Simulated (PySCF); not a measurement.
Gas-phase reaction: Cl₂ + C₂H₂ (acetylene) + 2 H₂ ⇌ 2 CH₃Cl

Energies from PySCF (xtb for GFN2), thermal terms from the rigid-rotor harmonic-oscillator model, ideal gas at 1 bar. The comparison is the NASA 1993 polynomial table, which mixes measured and estimated data. † marks an energy on the PBE0/def2-TZVP geometry and frequencies; other levels use their own. MP2 and CCSD(T) freeze the core. 6-31G* has spherical d functions here. All species are closed-shell singlets. B3LYP is the form with VWN-RPA correlation. MP2 isn't extrapolated to the basis-set limit; its ΔH°(298 K) is -422.6 kJ in def2-SVP and -406.7 kJ in def2-TZVPP. CCSD(T) isn't extrapolated to the basis-set limit; its ΔH°(298 K) is -414.8 kJ in def2-SVP and -401.2 kJ in def2-TZVPP. The harmonic model lacks anharmonicity and excited electronic states, which grow with temperature; levels with a mode under 35 cm⁻¹ are left out.

```csv
level,"ΔH°(298 K), kJ",minus table,"ΔG°(2500 K), kJ"
table,-392.1,-,231.4
B3LYP/6-31G*,-444.2,-52.1,182.2
BLYP/def2-TZVP†,-351.9,40.2,265.9
CCSD(T)/def2-TZVPP†,-401.2,-9.1,216.5
GFN2-xTB,-385.9,6.2,237.7
HF/def2-TZVP†,-417.1,-25.0,200.6
MP2/def2-SVP†,-422.6,-30.5,195.1
PBE/def2-TZVP†,-404.8,-12.7,213.0
PBE0/def2-SVP†,-469.3,-77.2,148.4
LDA/def2-TZVP†,-467.1,-75.0,150.6
ωB97M-V/def2-TZVP†,-407.4,-15.3,210.4
ωB97X-V/def2-TZVP†,-429.7,-37.6,188.0
```
